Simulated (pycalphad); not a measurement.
All values are pycalphad results on the COST 507 light-alloy database (1999) (1 atm), not direct measurements. The database dates from 1999; later assessments differ in places, in temperatures and in the compounds included.

Molar enthalpy of Al-0.22Zn-1.37Sn (at.%) in equilibrium (SER reference):

| T (K) | H (kJ/mol) | phases |
|---|---|---|
| 1100 | 34.38 | liquid |
| 1060 | 33.11 | liquid |
| 1020 | 31.85 | liquid |
| 980 | 30.58 | liquid |
| 940 | 29.31 | liquid |
| 900 | 19.50 | fcc + liquid |
| 860 | 16.35 | fcc + liquid |
| 820 | 14.81 | fcc + liquid |
| 780 | 13.51 | fcc + liquid |
| 740 | 12.25 | fcc + liquid |
| 700 | 11.04 | fcc + liquid |
| 660 | 9.85 | fcc + liquid |
| 620 | 8.69 | fcc + liquid |
| 580 | 7.55 | fcc + liquid |
| 540 | 6.43 | fcc + liquid |
| 500 | 5.24 | fcc + bct (Sn) |
| 460 | 4.16 | fcc + bct (Sn) |
| 420 | 3.11 | fcc + bct (Sn) |
| 380 | 2.08 | fcc + bct (Sn) |

Cooling from 940 K to 500 K, across the freezing range, releases 24.1 kJ/mol, or 850 J/g. The slope is 32 J/(mol K) in the liquid and 27 J/(mol K) just below the solidus, where it includes any heat of precipitation. Liquidus 924 K, solidus 501 K. Changes were sought between steps of 40 K, so a narrower field can be missed.
